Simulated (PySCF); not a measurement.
Gas-phase reaction: CrO2F2 + O → CrO3 + F2

Computed with PySCF (xtb for GFN2) and rigid-rotor harmonic-oscillator thermochemistry at 1 bar. S°(298 K) at PBE0/def2-TZVP differs from the NASA 1993 table for CrO3 (+11 J/mol/K); whether the harmonic model or the table's entry is off was not settled. † marks an energy on the PBE0/def2-TZVP geometry and frequencies; other levels use their own. CCSD(T) freezes the core. 6-31G* has spherical d functions here. Open shells (unrestricted): O (multiplicity 3, electronic degeneracy 9); the rest are closed-shell singlets. GFN2 has no spin-polarisation term. Spin-orbit splitting is ignored; it lowers the true energy and changes the entropy of O. B3LYP is the form with VWN-RPA correlation. CCSD(T) isn't extrapolated to the basis-set limit; its ΔH°(298 K) is 307.5 kJ in def2-SVP and 311.1 kJ in def2-TZVPP. The harmonic model lacks anharmonicity and excited electronic states, which grow with temperature; levels with a mode under 35 cm⁻¹ are left out. Strong static correlation: CrO3. Warning, large T1 diagnostic: CrO2F2, CrO3 (CCSD(T)/def2-SVP†, CCSD(T)/def2-TZVPP†).

```csv
level,"ΔE electronic, kJ","ΔH°(298 K), kJ","ΔS°(298 K), J/K","ΔG°(1200 K), kJ"
B3LYP/6-31G*,330,329,16,317
CCSD(T)/def2-SVP†,308,308,15,297
CCSD(T)/def2-TZVPP†,312,311,15,301
GFN2-xTB,111,110,10,105
HF/6-31G*,588,586,21,567
M06-2X/def2-TZVP†,324,324,15,313
ωB97X-V/def2-TZVP†,314,313,15,303
```
ΔH° is lowest at GFN2-xTB and highest at HF/6-31G*. No reference value is set beside these.
